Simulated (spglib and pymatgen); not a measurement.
**SrZrO₃: a form to analyse**

```cif
data_O12Sr4Zr4
_chemical_formula_sum 'Sr4 Zr4 O12'
_space_group_name_H-M_alt 'I4/mcm'
_space_group_IT_number 140
_space_group_name_Hall '-I 4 2c'
_cell_length_a 5.76967
_cell_length_b 5.76967
_cell_length_c 8.36858
_cell_angle_alpha 90.000
_cell_angle_beta 90.000
_cell_angle_gamma 90.000
loop_
_atom_site_label
_atom_site_type_symbol
_atom_site_symmetry_multiplicity
_atom_site_Wyckoff_symbol
_atom_site_fract_x
_atom_site_fract_y
_atom_site_fract_z
_atom_site_occupancy
Sr1 Sr 4 b 0.00000 0.50000 0.25000 1
Zr1 Zr 4 c 0.00000 0.00000 0.00000 1
O1 O 8 h 0.19177 0.30823 0.00000 1
O2 O 4 a 0.00000 0.00000 0.25000 1
```

Question: Compute the powder pattern for neutron radiation (λ = 1.5401 Å).

Answer: Simulated powder pattern, neutron, λ = 1.5401 Å (kinematic, ideal powder, no thermal factors, coherent scattering alone; the 30 strongest lines at most, above 1 %, up to 2θ = 90°):

```
2θ (°)  d (Å)  I/Imax (%)    hkl
------  -----  ----------  -----
21.21   4.184         9.0  (002)
21.76   4.080         9.6  (110)
30.57   2.921          24  (112)
30.96   2.885          32  (200)
36.40   2.466          38  (211)
37.84   2.375          70  (202)
43.19   2.092          67  (004)
44.36   2.040          89  (220)
47.97   1.894          24  (213)
48.87   1.862         4.3  (114)
49.93   1.825          19  (310)
54.09   1.694          24  (204)
54.83   1.672          52  (312)
58.67   1.572         4.0  (321)
63.64   1.461         100  (224)
64.53   1.442          32  (400)
66.51   1.404          14  (215)
67.39   1.388         3.3  (323)
67.83   1.380          30  (411)
68.11   1.375          24  (314)
71.39   1.320         5.8  (116)
73.29   1.290          43  (420)
75.65   1.256          23  (206)
76.00   1.251          26  (413)
77.31   1.233         9.6  (422)
80.85   1.188          48  (404)
84.70   1.143         5.6  (431)
88.05   1.108          28  (316)
89.05   1.098          70  (424)
89.66   1.092         3.7  (512)
```

The structure is the DFT-relaxed one (GGA, GGA+U or r2SCAN) of Materials Project entry mp-5076. (spglib and pymatgen; tolerance 0.01 Å.)
